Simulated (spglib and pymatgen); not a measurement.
## ErTaO$_{4}$: a form to analyse

An unreduced description of a crystal follows.

```yaml
crystal:
  lattice:
    - [1.20753, 3.03180, 8.83495]
    - [-6.85856, -0.20403, 0.78649]
    - [-2.83620, -1.18252, 4.04401]
  atoms:
    - { symbol: Er, position: [0.70610, 0.74018, 0.97306] }
    - { symbol: Er, position: [0.17316, 0.70724, 0.53894] }
    - { symbol: O, position: [0.50265, 0.79386, 0.85703] }
    - { symbol: O, position: [0.85935, 0.54791, 0.76312] }
    - { symbol: O, position: [0.01991, 0.89951, 0.74888] }
    - { symbol: O, position: [0.50265, 0.27960, 0.90289] }
    - { symbol: O, position: [0.37661, 0.16782, 0.60911] }
    - { symbol: O, position: [0.37661, 0.65356, 0.65497] }
    - { symbol: O, position: [0.85935, 0.23895, 0.57000] }
    - { symbol: O, position: [0.01991, 0.20847, 0.94200] }
    - { symbol: Ta, position: [0.24214, 0.27622, 0.40098] }
    - { symbol: Ta, position: [0.63712, 0.17120, 0.11102] }
```

Question: Find the space group, the conventional cell and the occupied Wyckoff positions.

Answer: Monoclinic, point group 2/m, Pearson symbol mP12; the primitive cell holds 12 atoms. Sites, in one of the equivalent choices of origin:

Space group P2/c (No. 13); a = 5.0790 Å, b = 5.4145 Å, c = 5.2677 Å, α = γ = 90.00°, β = 96.27°

```tsv
atom	site	symmetry	x	y	z
Er	2e	2	0.0000	0.2335	0.7500
Ta	2f	2	0.5000	0.3025	0.2500
O	4g	1	0.7342	0.4370	0.0071
O	4g	1	0.2490	0.0803	0.0955
```

Structure: Materials Project mp-3444, relaxed with DFT. Analysis: spglib and pymatgen, 0.01 Å.
